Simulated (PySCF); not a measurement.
Gas-phase reaction: Al(CH3)3 + 3 C2H2 (acetylene) = AlCH3 + 2 C4H6 (butadiene)

Computed with PySCF and rigid-rotor harmonic-oscillator thermochemistry at 1 bar. † marks an energy on the PBE0/def2-TZVP geometry and frequencies; other levels use their own. 6-31G* has spherical d functions here. All species are closed-shell singlets. B3LYP is the form with VWN-RPA correlation. Methyl groups turn as free rotors in Al(CH3)3. AlCH3: computed as isolated molecules; such fragments, hydroxides, amides, oligomers or adducts are transient or little studied in the gas. The harmonic model lacks anharmonicity and excited electronic states, which grow with temperature; levels with a mode under 35 cm⁻¹ are left out. Internal rotation in C4H6 (butadiene) is treated as a harmonic vibration of one conformer, which makes the entropy rough.

ΔH° and ΔS° at 298 K: B3LYP/6-31G* -312 kJ, -160 J/K; HF/def2-TZVP† -230 kJ, -155 J/K; M06-2X/def2-TZVP† -228 kJ, -155 J/K; PBE/def2-TZVP† -280 kJ, -155 J/K; PBE0/def2-TZVP -286 kJ, -155 J/K; r2SCAN/def2-TZVP† -257 kJ, -155 J/K.

### Question
With the heat capacities included, give log10 K (1 bar) at 600, 1000, 1200, 1400, 2000 K from B3LYP/6-31G*, HF/def2-TZVP†, M06-2X/def2-TZVP†, PBE/def2-TZVP†, PBE0/def2-TZVP, r2SCAN/def2-TZVP†.

### Answer
```tsv
T (K)	B3LYP/6-31G*	HF/def2-TZVP†	M06-2X/def2-TZVP†	PBE/def2-TZVP†	PBE0/def2-TZVP	r2SCAN/def2-TZVP†
600	18.4	11.5	11.3	15.9	16.4	13.9
1000	7.2	3.2	3.1	5.8	6.1	4.6
1200	4.4	1.1	1.0	3.2	3.5	2.3
1400	2.4	-0.4	-0.5	1.5	1.7	0.6
2000	-1.2	-3.0	-3.1	-1.7	-1.6	-2.3
```
